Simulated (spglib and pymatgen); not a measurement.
# Be12Nb structure problem

A powder of Be12Nb is tetragonal.

Simulated powder pattern, Cu Kα, λ = 1.54184 Å (kinematic, ideal powder, no thermal factors, no anomalous dispersion; the 18 strongest lines at most, above 1 %, up to 2θ = 90°):

```csv
2θ (°),I/Imax (%)
17.08,100
24.25,39
24.42,87
34.56,20
34.68,85
38.80,32
42.77,34
43.07,9.3
46.65,15
49.69,17
49.77,49
50.04,27
56.11,11
59.34,18
67.60,17
72.98,9.3
73.19,11
83.86,11
```

**Question.** What lattice and cell parameters give these lines?

**Answer.** Centring I, a = b = 7.3397 Å, c = 4.2006 Å, α = β = γ = 90.00°. Lines: 17.08° (110), 24.25° (200), 24.42° (101), 34.56° (220), 34.68° (211), 38.80° (310), 42.77° (301), 43.07° (002), 46.65° (112), 49.69° (400), 49.77° (321), 50.04° (202), 56.11° (411), 59.34° (312), 67.60° (431)+(501), 72.98° (521), 73.19° (422), 83.86° (323). The structure behind the pattern has space group I4/mmm (No. 139); the lines alone need not fix it.

Structure: Materials Project mp-568912, relaxed with DFT. Worked out with spglib and pymatgen to 0.01 Å.
